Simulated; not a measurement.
**What K3SBr (built on the sites of a database entry of K3BrO) distorts into**

Which phase does K3SBr (built on the sites of a database entry of K3BrO) fall into along its unstable mode, and how much energy does it gain?

Calculated with an electronic-structure code; DFT PBEsol, scalar-relativistic, plane waves, PAW.

Report form: the programs' logs are mostly left out.

The structure was built from a prototype and need not be the compound's stable phase.

## (1) The starting structure

The structure is cubic, space group Pm-3m (No. 221). Conventional cell: a = 5.901 Å, b = 5.901 Å, c = 5.901 Å, α = 90.00°, β = 90.00°, γ = 90.00°. K has 2 S at 2.95 Å and 4 Br at 4.17 Å and 8 K at 4.17 Å nearest. Nearest to Br lie 12 K at 4.17 Å. S has 6 K at 2.95 Å nearest. Farther neighbours and most contacts between anions are not listed.

## (2) Phonons on a q mesh

The cell comes from relaxations at this level that are not shown. Stability and thermal properties need the whole zone. Linear response on a 2×2×2 q mesh gives force constants as far as a supercell of that size would, and the tensors from the zone-centre run are typed in so that the long-range dipole term is interpolated apart.

input.yaml

```yaml
crystal:
  lattice:
    - [5.9008926545, 0.0, 0.0]
    - [0.0, 5.9008926545, 0.0]
    - [0.0, 0.0, 5.9008926545]
  atoms:
    - { symbol: K, position: [0.0, 0.0, 0.5] }
    - { symbol: K, position: [0.0, 0.5, 0.0] }
    - { symbol: K, position: [0.5, 0.0, 0.0] }
    - { symbol: Br, position: [0.5, 0.5, 0.5] }
    - { symbol: S, position: [0.0, 0.0, 0.0] }
kpoints:
  mp_grid: { grid: [4, 4, 4] }
hamiltonian:
  xc: pbesol
scf:
  occupations: { method: fixed }
output:
  eigenvalues: true
phonons:
  method: dfpt
  qmesh: [2, 2, 2]
  temperatures: { t_max: 1000, t_step: 50 }
  qpath:
    path:
      - [[0.0, 0.0, 0.0], [0.0, 0.5, 0.0], [0.5, 0.5, 0.0], [0.0, 0.0, 0.0], [0.5, 0.5, 0.5], [0.0, 0.5, 0.0]]
      - [[0.5, 0.5, 0.5], [0.5, 0.5, 0.0]]
    npoints: 10
  non_analytic_term:
    high_frequency_dielectric_tensor: [[2.7269, 0.0, 0.0], [0.0, 2.7269, 0.0], [0.0, 0.0, 2.7269]]
    born_effective_charges:
      - { species: K, tensor: [[1.0038, 0.0, 0.0], [0.0, 1.0038, 0.0], [0.0, 0.0, 1.277]] }
      - { species: K, tensor: [[1.0038, 0.0, 0.0], [0.0, 1.277, 0.0], [0.0, 0.0, 1.0038]] }
      - { species: K, tensor: [[1.277, 0.0, 0.0], [0.0, 1.0038, 0.0], [0.0, 0.0, 1.0038]] }
      - { species: Br, tensor: [[-1.3179, 0.0, 0.0], [0.0, -1.3179, 0.0], [0.0, 0.0, -1.3179]] }
      - { species: S, tensor: [[-1.9668, 0.0, 0.0], [0.0, -1.9668, 0.0], [0.0, 0.0, -1.9668]] }
    source: "zone-centre run at this cell"
```

Started as:

```console
dft run input.yaml --threads 8 --pin off --max-ram 14336MiB --backend cpu --events-out ev --progress --plain --runs-dir out
```

It took 40 s on 8 threads of Arm Neoverse V2, shared host; peak memory 1 GiB; 4.8 min of CPU time.

This step gave:

```
gap on the k-mesh                                       : 1.707 eV
volume per atom                                         : 41.09 Å³
sum-rule residual before enforcement                    : 9.32e-5 eV/Å²
lowest frequency on the path                            : -59.21 cm⁻¹
point group                                             : m-3m
highest frequency on the path or at a solved wavevector : 269.6 cm⁻¹
highest optical mode at the zone centre (no LO-TO term) : 241.9 cm⁻¹
lowest optical zone-centre mode                         : -50.9 cm⁻¹
lowest mode on the q mesh (acoustic modes at Γ apart)   : -59.21 cm⁻¹
```

Frequencies (cm⁻¹) solved at each irreducible wavevector; negative means imaginary. Frequencies by wavevector, by row:

```csv
q in reciprocal lattice units,star,mode 1,mode 2,mode 3,mode 4,mode 13,mode 14,mode 15
0 0 0,1,-50.9,-50.9,-50.9,-32.4,241.9,241.9,241.9
0 0 -0.5,3,-46.1,-46.1,-31.2,-31.2,216.9,242.1,242.1
0 -0.5 -0.5,3,-58.9,-52.5,-52.5,-24.5,206.1,206.1,242.3
-0.5 -0.5 -0.5,1,-59.2,-59.2,-59.2,-49.9,205.9,205.9,211.1
```

Interpolated from a 2×2×2 q mesh, with the LO-TO term (at Γ the limit along the path; where Γ stands inside the path, tables give the limit on arrival). Phonon branches along the path, in cm⁻¹:

| point | branch 1 | branch 2 | branch 3 | branch 4 | branch 12 | branch 13 | branch 14 | branch 15 |
| --- | --- | --- | --- | --- | --- | --- | --- | --- |
| Γ | -51 | -51 | -32 | -32 | 101 | 242 | 242 | 270 |
| halfway | -49 | -49 | -30 | -30 | 135 | 242 | 242 | 254 |
| X | -46 | -46 | -31 | -31 | 193 | 217 | 242 | 242 |
| halfway | -55 | -43 | -43 | -40 | 188 | 211 | 237 | 242 |
| M | -59 | -52 | -52 | -24 | 205 | 206 | 206 | 242 |
| halfway | -54 | -45 | -43 | -31 | 136 | 228 | 242 | 252 |
| Γ | -51 | -51 | -32 | -32 | 101 | 242 | 242 | 270 |
| halfway | -51 | -51 | -49 | -35 | 138 | 228 | 228 | 252 |
| R | -59 | -59 | -59 | -50 | 206 | 206 | 206 | 211 |
| halfway | -54 | -52 | -44 | -44 | 186 | 208 | 229 | 242 |
| X | -46 | -46 | -31 | -31 | 193 | 217 | 242 | 242 |
| jump to R | -59 | -59 | -59 | -50 | 206 | 206 | 206 | 211 |
| halfway | -59 | -54 | -54 | -44 | 199 | 206 | 206 | 236 |
| M | -59 | -52 | -52 | -24 | 205 | 206 | 206 | 242 |

Symmetry leaves 4 wavevectors to solve. The lowest mode among them, the acoustic zeros apart, lies at q = (-0.5, -0.5, -0.5) and is imaginary, 59.2i cm⁻¹, so the energy falls along it.

## (3) The mode frozen in, largest atomic shift 0 Å

The mode followed lies at q = (-0.5, -0.5, -0.5) with frequency 59.2i cm⁻¹ and is 3-fold degenerate, the softest among the wavevectors solved. At small amplitude the distorted cell has space group no. 167 by a symmetry search on the positions. The undistorted cell that holds it gives the zero of energy on the same k mesh.

System of this step: K3SBr (built on the sites of a database entry of K3BrO). Symmetry: Pm-3m, No. 221, cubic system. The conventional cell has a = 5.901 Å, b = 5.901 Å, c = 5.901 Å, α = 90.00°, β = 90.00°, γ = 90.00°. Nearest to K lie 2 S at 2.95 Å and 8 K at 4.17 Å and 4 Br at 4.17 Å. Nearest to Br lie 12 K at 4.17 Å. Nearest to S lie 6 K at 2.95 Å. Farther neighbours and most contacts between anions are not listed.

input.yaml

```yaml
crystal:
  lattice:
    - [5.9008926545, 5.9008926545, 0.0]
    - [5.9008926545, 0.0, 5.9008926545]
    - [5.9008926545, 0.0, -5.9008926545]
  atoms:
    - { symbol: K, position: [0.0, 0.25, 0.75] }
    - { symbol: K, position: [0.0, 0.75, 0.25] }
    - { symbol: K, position: [0.5, 0.75, 0.75] }
    - { symbol: K, position: [0.5, 0.25, 0.25] }
    - { symbol: K, position: [0.0, 0.75, 0.75] }
    - { symbol: K, position: [0.0, 0.25, 0.25] }
    - { symbol: Br, position: [0.5, 0.25, 0.75] }
    - { symbol: Br, position: [0.5, 0.75, 0.25] }
    - { symbol: S, position: [0.0, 0.5, 0.5] }
    - { symbol: S, position: [0.0, 0.0, 0.0] }
kpoints:
  mp_grid: { grid: [4, 4, 4] }
hamiltonian:
  xc: pbesol
scf:
  occupations: { method: gaussian, width: 0.02 }
output:
  forces: true
  stress: true
  eigenvalues: true
```

Elapsed: 1.4 s, on 8 threads; peak memory 1.1 GiB.

This step gave:

* pressure: 0.006159 GPa
* gap on the k-mesh: 1.708 eV
* energy from the undistorted cell: 0 meV/atom

At this level the gap is 1.71 eV on the k-mesh of the self-consistent run, which can miss the band edges.

## (4) The mode frozen in, largest atomic shift 0.6 Å

The atoms are moved along the unstable eigenvector, the largest shift by 0.6 Å, with the cell fixed.

input.yaml

```yaml
crystal:
  lattice:
    - [5.9008926545, 5.9008926545, 0.0]
    - [5.9008926545, 0.0, 5.9008926545]
    - [5.9008926545, 0.0, -5.9008926545]
  atoms:
    - { symbol: K, position: [0.0718982862, 0.1781017138, 0.6781017138] }
    - { symbol: K, position: [-0.0718982862, 0.8218982862, 0.3218982862] }
    - { symbol: K, position: [0.5, 0.6781017138, 0.75] }
    - { symbol: K, position: [0.5, 0.3218982862, 0.25] }
    - { symbol: K, position: [-0.0718982862, 0.75, 0.8218982862] }
    - { symbol: K, position: [0.0718982862, 0.25, 0.1781017138] }
    - { symbol: Br, position: [0.5, 0.25, 0.75] }
    - { symbol: Br, position: [0.5, 0.75, 0.25] }
    - { symbol: S, position: [0.0, 0.5, 0.5] }
    - { symbol: S, position: [0.0, 0.0, 0.0] }
kpoints:
  mp_grid: { grid: [4, 4, 4] }
hamiltonian:
  xc: pbesol
scf:
  occupations: { method: gaussian, width: 0.02 }
output:
  forces: true
  stress: true
  eigenvalues: true
```

Elapsed: 2 s, on 8 threads; peak memory 1.3 GiB; 14 s of CPU time.

This step gave:

```
pressure                         : -0.5117 GPa
gap on the k-mesh                : 1.762 eV
energy from the undistorted cell : -42.04 meV/atom
```

The energy, extrapolated to zero smearing, is -42.04 meV/atom against the undistorted cell.

The run ends at a pressure of -0.51 GPa, with forces up to 0.17 eV/Å.

## (5) Energy along the mode, all amplitudes (two of the runs are shown above)

An imaginary frequency means negative curvature, so the energy should fall and then rise again as anharmonic terms take over.

This step gave:

```
depth at the lowest point sampled  : 42.04 meV/atom
largest atomic shift at that point : 0.6 Å
```

Table of energy from the parent by largest atomic shift:

```
largest atomic shift (Å)  energy from the parent (meV/atom)
                   0.000                                  0
                   0.040                             -0.242
                   0.080                             -0.963
                   0.140                              -2.92
                   0.220                              -7.09
                   0.320                              -14.5
                   0.450                              -26.7
                   0.600                              -42.0
```

Displacement at unit largest shift by atom:

```
atom   x (Å)   y (Å)   z (Å)   size
  K1  -0.707   0.707   0.000  1.000
  K2   0.707  -0.707   0.000  1.000
  K3  -0.707   0.000  -0.707  1.000
  K4   0.707   0.000   0.707  1.000
  K5   0.000  -0.707  -0.707  1.000
  K6   0.000   0.707   0.707  1.000
 Br7   0.000   0.000   0.000  0.000
 Br8   0.000   0.000   0.000  0.000
  S9   0.000   0.000   0.000  0.000
 S10   0.000   0.000   0.000  0.000
```

The lowest of the steps tried is the last one, at 0.6 Å, 42.0 meV/atom below the parent; the bottom of the well need not coincide with a step.

## (6) Relaxing from the distorted cell

Starting from the lowest point found, all atoms and the cell are let go, so that strain and other modes of the same symmetry can join in.

Changes to input.yaml since step 4:

```diff
@@ -21,3 +21,3 @@
 scf:
-  occupations: { method: gaussian, width: 0.02 }
+  occupations: { method: fixed }
 output:
@@ -26 +26,6 @@
   eigenvalues: true
+relax:
+  adjacent_minimum: "off"
+  f_tol: 0.002
+  max_steps: 120
+  cell: { stress_tol: 0.03 }
```

Run time: 15 s. Hardware: 8 threads; peak memory 1.3 GiB.

Step by step:

```csv
step,energy less that of the first step (eV),largest force component (eV/Å),pressure (GPa),volume (Å³)
1,0.0000,0.1172,-0.51,410.94
2,-0.0860,0.1099,-0.42,404.62
3,-0.2378,0.0235,-0.04,388.77
4,-0.2418,0.0218,0.00,385.80
5,-0.2443,0.0014,-0.03,386.20
6,-0.2444,0.0002,-0.01,385.41
7*,-0.2439,0.0002,-0.01,385.41
```

Relaxation steps marked * repeat the geometry before them on a plane-wave basis chosen anew for their cell, so energy and pressure can jump there.

Forces are held to the 12 operations that the run works with; a distortion that breaks them can't arise in this run.

```
conventional cell, symmetrised  before   after  change
                         a (Å)   8.345   8.232  -1.4 %
                         b (Å)   8.345   8.232  -1.4 %
                         c (Å)  20.441  19.703  -3.6 %
              volume (Å³/atom)   41.09   38.54  -6.2 %
```

The atoms that moved most (Å, as changes of fractional coordinates times the final cell):

```csv
atom,dx,dy,dz,length
K1,-0.212,0.212,0.000,0.299
K2,0.212,-0.212,0.000,0.299
K5,0.000,-0.212,-0.212,0.299
K3,-0.212,0.000,-0.212,0.299
K6,0.000,0.212,0.212,0.299
K4,0.212,0.000,0.212,0.299
```

Final coordinates:

```cif
data_structure
_symmetry_space_group_name_H-M 'P 1'
_symmetry_Int_Tables_number 1
_cell_length_a 8.1069
_cell_length_b 8.2316
_cell_length_c 8.1069
_cell_angle_alpha 90.000
_cell_angle_beta 61.020
_cell_angle_gamma 59.490
_cell_volume 385.41
loop_
_atom_site_label
_atom_site_type_symbol
_atom_site_fract_x
_atom_site_fract_y
_atom_site_fract_z
_atom_site_occupancy
K1 K 0.10824 0.14176 0.64176 1
K2 K 0.89176 0.85824 0.35824 1
K3 K 0.50000 0.64176 0.75000 1
K4 K 0.50000 0.35824 0.25000 1
K5 K 0.89176 0.75000 0.85824 1
K6 K 0.10824 0.25000 0.14176 1
Br7 Br 0.50000 0.25000 0.75000 1
Br8 Br 0.50000 0.75000 0.25000 1
S9 S 0.00000 0.50000 0.50000 1
S10 S 0.00000 0.00000 0.00000 1
```

This step gave:

```yaml
pressure: -0.008057 GPa
gap_on_the_k_mesh: 1.807 eV
volume_per_atom: 38.54 Å³
```

The distorted start has space group R-3c; the relaxation ends in R-3c.

## (7) Outcome

* unstable mode of the parent: q = (-0.5, -0.5, -0.5), 59i cm⁻¹
* depth at the lowest point sampled: 42.0 meV/atom
* largest atomic shift at that point: 0.6 Å
* space group reached (within 0.01 Å): R-3c
* energy gained over the parent (first relaxation, on the mesh of the frozen mode): 66.4 meV/atom
* volume per atom, phase reached: 38.5 Å³
* gap on the k-mesh, phase reached: 1.81 eV

**Reading.** Along this mode the structure falls into R-3c, 66.4 meV/atom below the parent. At the parent's cell the well is 42.04 meV/atom deep on the steps tried, with its lowest point at a shift of 0.6 Å. That is the last step tried, so the steps alone don't bracket the bottom of the well. Relaxing atoms and cell changes the gain by +24.39 meV/atom against the lowest step (energies at zero smearing). The modes of the phase reached were not computed on this path. Of the 4 patterns followed to their end from this parent, this one ends 9.69 meV/atom above the lowest, Imma. Each path keeps the symmetry of its pattern, so a lower phase may lie along a pattern not tried. The starting cell was built on a prototype and not taken from a measurement, so the phase need not exist.

[Logs are printed without paths, hosts, clocks, repeated set-up lines and the standing remarks that a program may print on its own settings, such as how far it seeks lower states.]

[Hosts, paths, dates, database ids (printed as entryN), source tags and the programs' standing remarks are cut or masked in the printed files.]
